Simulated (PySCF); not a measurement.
Gas-phase reaction: 2 SnHF3 + 2 SnF3 ⇌ 3 SnF4 + SnH2

Computed with PySCF and rigid-rotor harmonic-oscillator thermochemistry at 1 bar. † marks an energy on the PBE0/def2-TZVP geometry and frequencies. Open shells (unrestricted): SnF3 (multiplicity 2); the rest are closed-shell singlets. B3LYP is the form with VWN-RPA correlation. Sn: scalar-relativistic def2 core potential, no spin-orbit coupling. SnHF3, SnF3, SnH2: computed as isolated molecules; such fragments, hydroxides, amides, oligomers or adducts are transient or little studied in the gas.

```
level               ΔH°(298 K), kJ
------------------  --------------
B3LYP/def2-TZVP†                35
BLYP/def2-TZVP†                 52
HF/def2-TZVP†                  [?]
M06-2X/def2-TZVP†               38
PBE/def2-TZVP†                 [?]
r2SCAN/def2-TZVP†              [?]
ωB97M-V/def2-TZVP†             [?]
ωB97X-V/def2-TZVP†              11
```

Task: Some entries are withheld; supply them.

Result: 
- HF/def2-TZVP†, ΔH°(298 K), kJ: 35
- PBE/def2-TZVP†, ΔH°(298 K), kJ: 47
- r2SCAN/def2-TZVP†, ΔH°(298 K), kJ: 46
- ωB97M-V/def2-TZVP†, ΔH°(298 K), kJ: 16
